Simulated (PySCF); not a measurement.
Gas-phase reaction: i-Si4H10 + 4 F → 2 SiHF2 + 2 SiH4

Energies from PySCF, thermal terms from the rigid-rotor harmonic-oscillator model, ideal gas at 1 bar. † marks an energy on the PBE0/def2-TZVP geometry and frequencies; other levels use their own. MP2 freezes the core. 6-31G* has spherical d functions here. Open shells (unrestricted): F (multiplicity 2, electronic degeneracy 6), SiHF2 (multiplicity 2); the rest are closed-shell singlets. Spin-orbit splitting is ignored; it lowers the true energy and changes the entropy of F. B3LYP is the form with VWN-RPA correlation. SiHF2: computed as isolated molecules; such fragments, hydroxides, amides, oligomers or adducts are transient or little studied in the gas. MP2 isn't extrapolated to the basis-set limit; its ΔH°(298 K) is -1501.5 kJ in def2-SVP and -1652.2 kJ in def2-TZVPP. The harmonic model lacks anharmonicity and excited electronic states, which grow with temperature; levels with a mode under 35 cm⁻¹ are left out. Internal rotation in i-Si4H10 is treated as a harmonic vibration of one conformer, which makes the entropy rough.

ΔH° and ΔS° at 298 K: B3LYP/6-31G* -1523 kJ, -98 J/K; HF/def2-TZVP† -1191 kJ, -98 J/K; M06-2X/def2-TZVP† -1595 kJ, -98 J/K; MP2/def2-TZVPP† -1652 kJ, -98 J/K; PBE/def2-TZVP† -1591 kJ, -98 J/K.

Q: With the heat capacities included, give log10 K (1 bar) at 500, 1000, 1400, 1800, 2500 K from B3LYP/6-31G*, HF/def2-TZVP†, M06-2X/def2-TZVP†, MP2/def2-TZVPP†, PBE/def2-TZVP†.

A: 
```tsv
T (K)	B3LYP/6-31G*	HF/def2-TZVP†	M06-2X/def2-TZVP†	MP2/def2-TZVPP†	PBE/def2-TZVP†
500	153.7	119.1	161.2	167.2	160.8
1000	73.2	55.9	76.9	79.9	76.7
1400	49.9	37.5	52.6	54.7	52.4
1800	36.8	27.2	38.9	40.6	38.8
2500	23.9	16.9	25.4	26.6	25.3
```
